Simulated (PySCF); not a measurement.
Gas-phase reaction: 2 B2O + 2 HBO2 → H2 + 6 BO

Energies from PySCF (xtb for GFN2), thermal terms from the rigid-rotor harmonic-oscillator model, ideal gas at 1 bar. Table values come from the NASA 1993 polynomials. After a fit of one offset per element over all species, the range-separated, M06-2X, PBE0/def2-QZVP and CCSD(T)/def2-TZVPP enthalpies, where run, lie to one side of the table for B2O (+77 kJ/mol), BO (+18 kJ/mol): a fault of the table's entry, another state or a shared error of the levels is possible; this was not checked at source. S°(298 K) at PBE0/def2-TZVP differs from the NASA 1993 table for B2O (+19 J/mol/K); whether the harmonic model or the table's entry is off was not settled. † marks an energy on the PBE0/def2-TZVP geometry and frequencies; other levels use their own. MP2 and CCSD(T) freeze the core. 6-31G* has spherical d functions here. Open shells (unrestricted): BO (multiplicity 2); the rest are closed-shell singlets. GFN2 has no spin-polarisation term. B3LYP is the form with VWN-RPA correlation. For this reaction the table lies outside the span of B3LYP, CCSD(T), M06-2X, MP2, PBE0, r2SCAN, ωB97M-V, ωB97X-V in their largest bases here; which side is off was not settled. MP2 isn't extrapolated to the basis-set limit; its ΔH°(298 K) is 643.7 kJ in def2-SVP and 728.8 kJ in def2-TZVPP. CCSD(T) isn't extrapolated to the basis-set limit; its ΔH°(298 K) is 727.5 kJ in def2-SVP and 811.6 kJ in def2-TZVPP. The harmonic model lacks anharmonicity and excited electronic states, which grow with temperature; levels with a mode under 35 cm⁻¹ are left out. Strong static correlation: B2O. Soft modes under 120 cm⁻¹ make the harmonic entropy rough for B2O. The table's entry may be an old estimate for B2O, HBO2, BO (not checked at source).

```tsv
level	ΔH°(298 K), kJ	minus table	ΔG°(1600 K), kJ
table	928.8	-	240.0
B3LYP/6-31G*	749.7	-179.1	125.5
BLYP/def2-TZVP†	705.9	-222.9	121.9
CCSD(T)/def2-TZVPP†	811.6	-117.2	227.7
GFN2-xTB	624.3	-304.5	-22.0
HF/6-31G*	606.1	-322.7	-23.8
MP2/def2-TZVPP†	728.8	-200.0	144.8
PBE0/def2-QZVP†	776.9	-151.9	192.9
PBE0/def2-SVP†	762.7	-166.1	178.7
r2SCAN/def2-TZVP†	673.5	-255.3	89.6
LDA/def2-TZVP†	880.6	-48.2	296.6
ωB97M-V/def2-TZVP†	901.8	-27.0	317.8
```
